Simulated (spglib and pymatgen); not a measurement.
```cif
data_Ni4O32Te12Zn4
_chemical_formula_sum 'Zn4 Ni4 Te12 O32'
_space_group_name_H-M_alt 'C2'
_space_group_IT_number 5
_space_group_name_Hall 'C 2y'
_cell_length_a 12.47735
_cell_length_b 5.19383
_cell_length_c 11.59190
_cell_angle_alpha 90.000
_cell_angle_beta 98.725
_cell_angle_gamma 90.000
loop_
_space_group_symop_operation_xyz
  'x, y, z'
  '-x, y, -z'
  'x+1/2, y+1/2, z'
  '-x+1/2, y+1/2, -z'
loop_
_atom_site_label
_atom_site_type_symbol
_atom_site_symmetry_multiplicity
_atom_site_Wyckoff_symbol
_atom_site_fract_x
_atom_site_fract_y
_atom_site_fract_z
_atom_site_occupancy
Zn1 Zn 4 c 0.23050 0.69580 0.09780 1
Ni1 Ni 4 c 0.23430 0.31060 0.60470 1
Te1 Te 4 c 0.13670 0.30810 0.30980 1
Te2 Te 4 c 0.36650 0.18910 0.19940 1
Te3 Te 2 b 0.50000 0.17260 0.50000 1
Te4 Te 2 a 0.00000 0.33710 0.00000 1
O1 O 4 c 0.23730 0.00270 0.22690 1
O2 O 4 c 0.26850 0.47970 0.28580 1
O3 O 4 c 0.08070 0.56520 0.10510 1
O4 O 4 c 0.08170 0.44180 0.60350 1
O5 O 4 c 0.11340 0.63830 0.38430 1
O6 O 4 c 0.11330 0.36860 0.88510 1
O7 O 4 c 0.19860 0.14070 0.44840 1
O8 O 4 c 0.29990 0.35520 0.06220 1
```

Question: How many optical modes are there at Γ, of which symmetry, and which show in IR and Raman spectra?

Answer: Point group 2, 26 atoms in the primitive cell, 78 modes. Γ = 38A + 40B. Acoustic: A + 2B. IR active: 37A + 38B. Raman active: 37A + 38B. Silent: none. (Labels as in phonopy's character tables, standard setting.)

Question: State what symmetry allows for the dielectric, piezoelectric and elastic tensors.

Answer: 
* **Point group**: 2
* **Centre of inversion**: no
* **Chiral (Sohncke) group**: yes
* **Spontaneous polarisation**: allowed, components y
* **Dielectric tensor**: 4 independent; non-zero ε11, ε22, ε33, ε13
* **Piezoelectric tensor**: 8 independent; non-zero d14, d16, d21, d22, d23, d25, d34, d36
* **Elastic tensor**: 13 independent; non-zero C11, C12, C13, C15, C22, C23, C25, C33, C35, C44, C46, C55, C66

(Cartesian frame: b along y, a along x; Voigt indices.)

Structure: Materials Project mp-1215818, relaxed with DFT. Worked out with spglib and pymatgen to 0.01 Å.
